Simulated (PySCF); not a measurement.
Gas-phase reaction: SnCl3 + 2 HCl → SnH2Cl2 + 3 Cl

Computed with PySCF (xtb for GFN2) and rigid-rotor harmonic-oscillator thermochemistry at 1 bar. † marks an energy on the PBE0/def2-TZVP geometry and frequencies; other levels use their own. Open shells (unrestricted): SnCl3 (multiplicity 2), Cl (multiplicity 2, electronic degeneracy 6); the rest are closed-shell singlets. GFN2 has no spin-polarisation term. Spin-orbit splitting is ignored; it lowers the true energy and changes the entropy of Cl. Sn: scalar-relativistic def2 core potential, no spin-orbit coupling. SnCl3, SnH2Cl2: computed as isolated molecules; such fragments, hydroxides, amides, oligomers or adducts are transient or little studied in the gas. The harmonic model lacks anharmonicity and excited electronic states, which grow with temperature; levels with a mode under 35 cm⁻¹ are left out. Soft modes under 120 cm⁻¹ make the harmonic entropy rough for SnCl3, SnH2Cl2.

ΔH° and ΔS° at 298 K: GFN2-xTB 700 kJ, 88 J/K; HF/def2-TZVP† 423 kJ, 94 J/K; M06-2X/def2-TZVP† 657 kJ, 94 J/K.

With the heat capacities included, give log10 K (1 bar) at 500, 600, 1000, 1200, 2000 K from GFN2-xTB, HF/def2-TZVP†, M06-2X/def2-TZVP†.


```
T (K)  GFN2-xTB  HF/def2-TZVP†  M06-2X/def2-TZVP†
-----  --------  -------------  -----------------
500       -68.5          -39.2              -63.6
600       -56.3          -31.8              -52.2
1000      -31.7          -17.0              -29.2
1200      -25.5          -13.2              -23.4
2000      -13.0           -5.6              -11.7
```
